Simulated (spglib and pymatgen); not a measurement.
```yaml
crystal:
  lattice:
    - [0.00000, 6.38680, 6.38680]
    - [6.38680, 0.00000, 6.38680]
    - [6.38680, 6.38680, 0.00000]
  atoms:
    - { symbol: Cs, position: [0.75000, 0.75000, 0.75000] }
    - { symbol: Cs, position: [0.25000, 0.25000, 0.25000] }
    - { symbol: Y, position: [0.00000, 0.00000, 0.00000] }
    - { symbol: In, position: [0.50000, 0.50000, 0.50000] }
    - { symbol: I, position: [0.76255, 0.23745, 0.23745] }
    - { symbol: I, position: [0.23745, 0.76255, 0.76255] }
    - { symbol: I, position: [0.23745, 0.76255, 0.23745] }
    - { symbol: I, position: [0.76255, 0.23745, 0.76255] }
    - { symbol: I, position: [0.23745, 0.23745, 0.76255] }
    - { symbol: I, position: [0.76255, 0.76255, 0.23745] }
```

Task: Give it as an XYZ file.

Result: 
```xyz
10
Lattice="0.0000 6.3868 6.3868 6.3868 0.0000 6.3868 6.3868 6.3868 0.0000" Properties=species:S:1:pos:R:3 pbc="T T T"
Cs     9.5802     9.5802     9.5802
Cs     3.1934     3.1934     3.1934
Y      0.0000     0.0000     0.0000
In     6.3868     6.3868     6.3868
I      3.0331     6.3868     6.3868
I      9.7405     6.3868     6.3868
I      6.3868     3.0331     6.3868
I      6.3868     9.7405     6.3868
I      6.3868     6.3868     3.0331
I      6.3868     6.3868     9.7405
```

Coordinates from mp-1112795 of the Materials Project (computed, not measured). By spglib and pymatgen, symprec 0.01 Å.
